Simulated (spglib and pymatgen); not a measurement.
Space group P6₃/mmc (No. 194); a = 3.0602 Å, b = 3.0602 Å, c = 11.8626 Å, α = 90.00°, β = 90.00°, γ = 120.00°

```
atom  site  symmetry       x       y       z
----  ----  --------  ------  ------  ------
K       2c      -6m2  0.3333  0.6667  0.2500
Cr      2a      -3m.  0.0000  0.0000  0.0000
O       4f       3m.  0.6667  0.3333  0.0852
```

Q: What layers does a cut along (101) meet, and what is the surface unit cell?

A: Surface mesh 3.060 Å × 12.251 Å, angle 97.2°, area 37.20 Å². The stacking repeats (up to a lateral shift) every 2.586 Å. Layers (atoms within 0.1 Å grouped), per mesh:

| layer | height (Å) | atoms | formal charge | gap to next (Å) |
|---|---|---|---|---|
| 1 | 0.00 | O | -2 | 0.43 |
| 2 | 0.43 | O | -2 | 0.21 |
| 3 | 0.64 | Cr | +3 | 0.21 |
| 4 | 0.85 | O | -2 | 0.43 |
| 5 | 1.28 | O | -2 | 0.44 |
| 6 | 1.72 | K | +1 | 0.22 |
| 7 | 1.93 | Cr | +3 | 0.22 |
| 8 | 2.15 | K | +1 | 0.44 |

With formal charges K +1, Cr +3, O -2: every repeat unit of whole layers carries a dipole, Tasker type III (polar); the ideal cut needs charge compensation.

The structure is the DFT-relaxed one (GGA, GGA+U or r2SCAN) of Materials Project entry mp-1079775. Worked out with spglib and pymatgen to 0.01 Å.
